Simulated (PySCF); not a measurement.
Gas-phase reaction: 2 GeHF₃ + 2 GeH₃ = 3 GeH₂F₂ + GeH₂

Method: PySCF energies plus ideal-gas RRHO corrections (1 bar). † marks an energy on the PBE0/def2-TZVP geometry and frequencies; other levels use their own. CCSD(T) freezes the core. 6-31G* has spherical d functions here. Open shells (unrestricted): GeH₃ (multiplicity 2); the rest are closed-shell singlets. Ge: all electrons, no relativistic terms. GeHF₃, GeH₃, GeH₂F₂, GeH₂: computed as isolated molecules; such fragments, hydroxides, amides, oligomers or adducts are transient or little studied in the gas. CCSD(T) isn't extrapolated to the basis-set limit.

```tsv
level	ΔH°(298 K), kJ
CCSD(T)/def2-SVP†	-73
HF/6-31G*	(withheld)
HF/def2-TZVP†	-32
M06-2X/def2-TZVP†	-70
PBE/def2-TZVP†	(withheld)
PBE0/def2-QZVP†	(withheld)
```

Task: Some entries are withheld; supply them.

Result: 
- HF/6-31G*, ΔH°(298 K), kJ: -31
- PBE/def2-TZVP†, ΔH°(298 K), kJ: -83
- PBE0/def2-QZVP†, ΔH°(298 K), kJ: -72
